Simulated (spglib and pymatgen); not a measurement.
Space group Pm-3m (No. 221); a = 4.7624 Å, b = 4.7624 Å, c = 4.7624 Å, α = 90.00°, β = 90.00°, γ = 90.00°

```json
[
 {"atom": "Sm", "site": "1a", "symmetry": "m-3m", "x": "0.0000", "y": "0.0000", "z": "0.0000"},
 {"atom": "Tl", "site": "3c", "symmetry": "4/mm.m", "x": "0.0000", "y": "0.5000", "z": "0.5000"}
]
```

Task: Decompose the zone-centre vibrations into irreducible representations and say which are IR or Raman active.

Result: Point group m-3m, 4 atoms in the primitive cell, 12 modes. Γ = 3T1u + T2u. Acoustic: T1u. IR active: 2T1u. Raman active: none. Silent: T2u. (Labels as in phonopy's character tables, standard setting.)

Task: Which tensor components does the point group allow?

Result: Point group: m-3m
Centre of inversion: yes
Chiral (Sohncke) group: no
Spontaneous polarisation: forbidden
Dielectric tensor: 1 independent; non-zero ε11, ε22, ε33
Piezoelectric tensor: all zero
Elastic tensor: 3 independent; non-zero C11, C12, C13, C22, C23, C33, C44, C55, C66

(Cartesian frame: a along x, b in the xy plane; Voigt indices.)

Structure: Materials Project mp-11569, relaxed with DFT. By spglib and pymatgen, symprec 0.01 Å.
